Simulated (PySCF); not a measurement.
Gas-phase reaction: 3 InH + 2 C2H2 (acetylene) + 5 CH4 → 3 In(CH3)3

Computed with PySCF and rigid-rotor harmonic-oscillator thermochemistry at 1 bar. † marks an energy on the PBE0/def2-TZVP geometry and frequencies. CCSD(T) freezes the core. All species are closed-shell singlets. B3LYP is the form with VWN-RPA correlation. In: scalar-relativistic def2 core potential, no spin-orbit coupling. Methyl groups turn as free rotors in In(CH3)3. InH: computed as isolated molecules; such fragments, hydroxides, amides, oligomers or adducts are transient or little studied in the gas. CCSD(T) isn't extrapolated to the basis-set limit. The harmonic model lacks anharmonicity and excited electronic states, which grow with temperature; levels with a mode under 35 cm⁻¹ are left out. Soft modes under 120 cm⁻¹ make the harmonic entropy rough for In(CH3)3.

ΔH° and ΔS° at 298 K: B3LYP/def2-TZVP† -333 kJ, -841 J/K; BLYP/def2-TZVP† -260 kJ, -841 J/K; CCSD(T)/def2-SVP† -391 kJ, -841 J/K.

Task: With the heat capacities included, give log10 K (1 bar) at 500, 600, 800, 1600, 2500 K from B3LYP/def2-TZVP†, BLYP/def2-TZVP†, CCSD(T)/def2-SVP†.

Result: 
```json
[
 {"T (K)": "500", "B3LYP/def2-TZVP†": "-9.1", "BLYP/def2-TZVP†": "-16.7", "CCSD(T)/def2-SVP†": "-3.1"},
 {"T (K)": "600", "B3LYP/def2-TZVP†": "-14.8", "BLYP/def2-TZVP†": "-21.2", "CCSD(T)/def2-SVP†": "-9.8"},
 {"T (K)": "800", "B3LYP/def2-TZVP†": "-21.9", "BLYP/def2-TZVP†": "-26.6", "CCSD(T)/def2-SVP†": "-18.1"},
 {"T (K)": "1600", "B3LYP/def2-TZVP†": "-31.8", "BLYP/def2-TZVP†": "-34.2", "CCSD(T)/def2-SVP†": "-30.0"},
 {"T (K)": "2500", "B3LYP/def2-TZVP†": "-34.9", "BLYP/def2-TZVP†": "-36.4", "CCSD(T)/def2-SVP†": "-33.7"}
]
```
